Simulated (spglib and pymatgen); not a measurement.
**TiAlNi₆: one structure**

Space group P4/mmm (No. 123); a = 3.561 Å, b = 3.561 Å, c = 7.023 Å, α = 90.00°, β = 90.00°, γ = 90.00°

```csv
atom,site,symmetry,x,y,z
Ti,1b,4/mmm,0.0000,0.0000,0.5000
Al,1a,4/mmm,0.0000,0.0000,0.0000
Ni,1c,4/mmm,0.5000,0.5000,0.0000
Ni,1d,4/mmm,0.5000,0.5000,0.5000
Ni,4i,2mm.,0.0000,0.5000,0.2469
```

Which lines does a powder of this crystal give with Co Kα radiation (λ = 1.79026 Å)?

Simulated powder pattern, Co Kα, λ = 1.79026 Å (kinematic, ideal powder, no thermal factors, no anomalous dispersion; the 30 strongest lines at most, above 1 %, up to 2θ = 90°):

```tsv
2θ (°)	d (Å)	I/Imax (%)	hkl
29.12	3.561	3.5	(100)
29.54	3.511	1.7	(002)
41.65	2.518	1.4	(110)
41.96	2.500	2.7	(102)
51.88	2.046	100	(112)
60.36	1.781	31	(200)
61.31	1.756	15	(004)
```

Structure: Materials Project mp-1217044, relaxed with DFT. (spglib and pymatgen; tolerance 0.01 Å.)
